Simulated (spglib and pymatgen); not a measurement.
## V2Co(PO5)2: one structure

Space group P2₁/c (No. 14); a = 7.361 Å, b = 7.456 Å, c = 7.425 Å, α = 90.00°, β = 119.73°, γ = 90.00°

| atom | site | symmetry | x | y | z |
|---|---|---|---|---|---|
| V | 4e | 1 | 0.7405 | 0.2754 | 0.0372 |
| Co | 2a | -1 | 0.0000 | 0.0000 | 0.0000 |
| P | 4e | 1 | 0.2515 | 0.3796 | 0.2501 |
| O | 4e | 1 | 0.2301 | 0.8392 | 0.2287 |
| O | 4e | 1 | 0.4410 | 0.2562 | 0.3665 |
| O | 4e | 1 | 0.2725 | 0.4945 | 0.0902 |
| O | 4e | 1 | 0.0566 | 0.2544 | 0.1447 |
| O | 4e | 1 | 0.7806 | 0.0048 | 0.0983 |

### Question
Which reflections appear in the electron diffraction pattern down [112]?

### Answer
one of each Friedel pair, out to 0.68 1/Å (kinematic intensities, thin crystal, no double diffraction; above 0.5 % of the strongest):

```
hkl      g (1/Å)  d (Å)  I (%)
-------  -------  -----  -----
1 1 -1     0.206  4.854    2.7
1 -1 0     0.206  4.853     31
0 2 -1     0.310  3.227     98
2 2 -2     0.412  2.427    1.9
2 -2 0     0.412  2.426    1.8
3 1 -2     0.436  2.294    8.3
3 -1 -1    0.436  2.293     25
1 3 -2     0.484  2.065     33
1 -3 1     0.484  2.065     36
4 0 -2     0.543  1.840     67
3 3 -3     0.618  1.618     54
3 -3 0     0.618  1.618     82
0 4 -2     0.620  1.614    100
4 2 -3     0.625  1.599     11
4 -2 -1    0.626  1.599     24
2 -4 1     0.677  1.478    0.5
```

Coordinates from mp-548753 of the Materials Project (computed, not measured). Analysis: spglib and pymatgen, 0.01 Å.
